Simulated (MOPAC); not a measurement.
A run for MOPAC: AM1 on FIMg (SMILES [F][Mg][I]), a point of a bond scan (R = 2.785 Å).

```
AM1 1SCF PRECISE CHARGE=0 THREADS=1
FIMg

Mg    -0.00000000 1    -0.00000000 1    -1.60062692 1
F     -0.00000000 1    -0.00000000 1    -3.35143998 1
I      0.00000000 1     0.00000000 1     1.18473309 1
```

Output:

```
*******************************************************************************
 **                                                                           **
 **                              MOPAC v23.2.5                                **
 **                                                                           **
 *******************************************************************************
 ** MOPAC's Digital Object Identifier: https://doi.org/10.5281/zenodo.6511958 **
 **                                                                           **
 ** Please cite the open-source release paper for use of this MOPAC version:  **
 ** J. E. Moussa and J. J. P. Stewart (2026)                                  **
 ** MOPAC: An open-source semiempirical molecular orbital program             **
 ** J. Open Source Softw., 11(119), 8025, https://doi.org/10.21105/joss.08025 **
 *******************************************************************************

                              AM1 CALCULATION RESULTS

 *******************************************************************************
 *  AM1        - The AM1 Hamiltonian to be used
 *
 *
 *
 *                 CHARGE ON SYSTEM = 0
 *
 *
 *
 *  PRECISE    - TIGHTER CRITERIA TO BE USED
 *  1SCF       - DO 1 SCF AND THEN STOP
 *  THREADS=1  - MULTI-THREADING NOT USED
 *  T=         - A TIME OF 172800.0 SECONDS REQUESTED
 *  DUMP=N     - RESTART FILE WRITTEN EVERY 7200.0 SECONDS REQUESTED
 *******************************************************************************
AM1 1SCF PRECISE CHARGE=0 THREADS=1
 FIMg

   ATOM   CHEMICAL          X               Y               Z
  NUMBER   SYMBOL      (ANGSTROMS)     (ANGSTROMS)     (ANGSTROMS)

     1      Mg         -0.00000000  *  -0.00000000  *  -1.60062692  *
     2       F         -0.00000000  *  -0.00000000  *  -3.35143998  *
     3       I          0.00000000  *   0.00000000  *   1.18473309  *



          CARTESIAN COORDINATES

    NO.       ATOM           X           Y           Z

     1        Mg         -0.0000     -0.0000     -1.6006
     2         F         -0.0000     -0.0000     -3.3514
     3         I          0.0000      0.0000      1.1847

  F: (AM1): M.J.S. DEWAR AND E. G. ZOEBISCH, THEOCHEM, 180, 1 (1988).
 Mg: (AM1): J. J. P. STEWART, J. MOL. MOD., 10, 155-164 (2004)
  I: (AM1): M.J.S. DEWAR AND E. G. ZOEBISCH, THEOCHEM, 180, 1 (1988).

           Empirical Formula: Mg F I  =     3 atoms



      MOLECULAR POINT GROUP   :   C*v


      RHF CALCULATION, NO. OF DOUBLY OCCUPIED LEVELS = 8


 -------------------------------------------------------------------------------
 AM1 1SCF PRECISE CHARGE=0 THREADS=1
 FIMg



     1SCF WAS SPECIFIED, SO BFGS WAS NOT USED
     SCF FIELD WAS ACHIEVED


                              AM1 CALCULATION
                                                       MOPAC v23.2.5 Linux




          FINAL HEAT OF FORMATION =        -90.23779 KCAL/MOL =    -377.55490 KJ/MOL


          COSMO AREA              =        109.83 SQUARE ANGSTROMS
          COSMO VOLUME            =         92.57 CUBIC ANGSTROMS

          IONIZATION POTENTIAL    =          9.863070 EV
          HOMO LUMO ENERGIES (EV) =         -9.863 -1.355
          NO. OF FILLED LEVELS    =          8
          MOLECULAR WEIGHT        =        170.2079         POINT GROUP:  C*v

          MOLECULAR DIMENSIONS (Angstroms)

            Atom       Atom       Distance
            I     3    F     2     4.53617
            I     3    F     2     0.00000
           Mg     1    F     2     0.00000


          SCF CALCULATIONS        =          1





   ATOM   CHEMICAL          X               Y               Z
  NUMBER   SYMBOL      (ANGSTROMS)     (ANGSTROMS)     (ANGSTROMS)

     1      Mg         -0.00000000  *  -0.00000000  *  -1.60062692  *
     2       F         -0.00000000  *  -0.00000000  *  -3.35143998  *
     3       I          0.00000000  *   0.00000000  *   1.18473309  *

                             CARTESIAN COORDINATES

   1   Mg       -0.000000000    -0.000000000    -1.600626920
   2    F       -0.000000000    -0.000000000    -3.351439980
   3    I        0.000000000     0.000000000     1.184733090


           Empirical Formula: Mg F I  =     3 atoms



      MOLECULAR POINT GROUP   :   C*v


                  EIGENVALUES
 -45.46856 -28.44062 -13.23834 -12.90671 -12.90671 -10.70563  -9.86307  -9.86307
  -1.35479   1.90343   1.90343   5.01603


              NET ATOMIC CHARGES AND DIPOLE CONTRIBUTIONS

  ATOM NO.   TYPE          CHARGE      No. of ELECS.   s-Pop       p-Pop
    1         Mg           0.728108        1.2719     0.60238     0.66951
    2          F          -0.485615        7.4856     1.87096     5.61465
    3          I          -0.242493        7.2425     1.97218     5.27031
 DIPOLE           X         Y         Z       TOTAL
 POINT-CHG.     0.000     0.000     0.840     0.840
 HYBRID        -0.000    -0.000    -2.308     2.308
 SUM           -0.000    -0.000    -1.468     1.468


          ATOMIC ORBITAL ELECTRON POPULATIONS

     Atom    s        px        py        pz
    1 Mg   0.60238   0.12205   0.12205   0.42541
    2  F   1.87096   1.90249   1.90249   1.80966
    3  I   1.97218   1.97545   1.97545   1.31941

 **********************
 *                    *
 * JOB ENDED NORMALLY *
 *                    *
 **********************




 == MOPAC DONE ==
```

The run finished.

Cost: around 0.04 core-seconds (rough).
